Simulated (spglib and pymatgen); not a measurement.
**Mn$_{2}$GaCu$_{3}$: a form to analyse**

Mn2GaCu3: hexagonal, a = 4.8867 Å, b = 4.8867 Å, c = 7.8168 Å, α = 90.00°, β = 90.00°, γ = 120.00°.

Question: Compute d for (2 3 -2) and (320) and their interplanar angle.

Answer: d(2 3 -2) = 0.942 Å, d(320) = 0.971 Å, angle between normals 19.1°; both lie in the zone [4 -6 -5].

Question: Compute d for (3 3 -2) and (332) and their interplanar angle.

Answer: d(3 3 -2) = 0.797 Å, d(332) = 0.797 Å, angle between normals 23.5°; both lie in the zone [1 -1 0].

Question: Give the spacings of the planes (-1 -1 3) and (130) and the angle between them.

Answer: d(-1 -1 3) = 1.782 Å, d(130) = 1.174 Å, angle between normals 134.5°; both lie in the zone [-9 3 -2].

Coordinates from mp-1222029 of the Materials Project (computed, not measured). (spglib and pymatgen; tolerance 0.01 Å.)
